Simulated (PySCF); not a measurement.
A structure optimised at r2SCAN-D4/def2-SVP, used in a PySCF frequency run:

```xyz
9

Zr     0.0000     0.0000     0.0000
O      1.1162     1.1162    -1.1162
H      1.6686     1.6686    -1.6686
O     -1.1162     1.1162     1.1162
H     -1.6686     1.6686     1.6686
O     -1.1162    -1.1162    -1.1162
H     -1.6686    -1.6686    -1.6686
O      1.1162    -1.1162     1.1162
H      1.6686    -1.6686     1.6686
```
Charge 0, spin multiplicity 1.

Write its SMILES, formula and point group.

[OH][Zr]([OH])([OH])[OH], H4O4Zr, Td

What are its rotational constants (standard atomic weights)?

2.7782, 2.7782, 2.7782 GHz
